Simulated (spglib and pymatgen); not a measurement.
Here is the system:

```yaml
crystal:
  lattice:
    - [-1.63028, 3.28536, 3.73485]
    - [1.63028, -3.28536, 3.73485]
    - [1.63028, 3.28536, -3.73485]
  atoms:
    - { symbol: Ho, position: [0.23350, 0.73350, 0.50000] }
    - { symbol: Ho, position: [0.76650, 0.26650, 0.50000] }
    - { symbol: B, position: [0.63404, 0.50000, 0.13404] }
    - { symbol: B, position: [0.36596, 0.50000, 0.86596] }
    - { symbol: B, position: [0.22695, 0.00000, 0.22695] }
    - { symbol: B, position: [0.77305, 0.00000, 0.77305] }
    - { symbol: C, position: [0.00000, 0.00000, 0.00000] }
```

Q: Reduce this cell to its standard setting and name the space group.

A: Orthorhombic, point group mmm, Pearson symbol oI14; the primitive cell holds 7 atoms. Sites, in one of the equivalent choices of origin:

Space group Immm (No. 71); a = 3.2606 Å, b = 6.5707 Å, c = 7.4697 Å, α = 90.00°, β = 90.00°, γ = 90.00°

| atom | site | symmetry | x | y | z |
|---|---|---|---|---|---|
| Ho | 4j | mm2 | 0.5000 | 0.0000 | 0.2335 |
| B | 4h | m2m | 0.0000 | 0.1340 | 0.5000 |
| B | 4g | m2m | 0.0000 | 0.2269 | 0.0000 |
| C | 2a | mmm | 0.0000 | 0.0000 | 0.0000 |

Structure: Materials Project mp-1025183, relaxed with DFT. Analysis: spglib and pymatgen, 0.01 Å.
